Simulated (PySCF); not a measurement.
Gas-phase reaction: 2 SiHF + 2 HF = 2 SiH₂F + F₂

Method: PySCF energies plus ideal-gas RRHO corrections (1 bar). † marks an energy on the PBE0/def2-TZVP geometry and frequencies; other levels use their own. MP2 freezes the core. Open shells (unrestricted): SiH₂F (multiplicity 2); the rest are closed-shell singlets. SiHF, SiH₂F: computed as isolated molecules; such fragments, hydroxides, amides, oligomers or adducts are transient or little studied in the gas. MP2 isn't extrapolated to the basis-set limit; its ΔH°(298 K) is 457.1 kJ in def2-SVP and 491.1 kJ in def2-TZVPP. The harmonic model lacks anharmonicity and excited electronic states, which grow with temperature; levels with a mode under 35 cm⁻¹ are left out.

```csv
level,"ΔE electronic, kJ","ΔH°(298 K), kJ","ΔS°(298 K), J/K","ΔG°(1200 K), kJ"
HF/def2-TZVP†,431,428,-124,579
MP2/def2-SVP†,460,457,-124,608
PBE/def2-SVP,383,380,-123,529
PBE/def2-TZVP†,423,421,-124,571
ωB97M-V/def2-TZVP†,491,488,-124,639
ωB97X-V/def2-TZVP†,447,444,-124,594
```
ΔH° is lowest at PBE/def2-SVP and highest at ωB97M-V/def2-TZVP†. No reference value is set beside these.
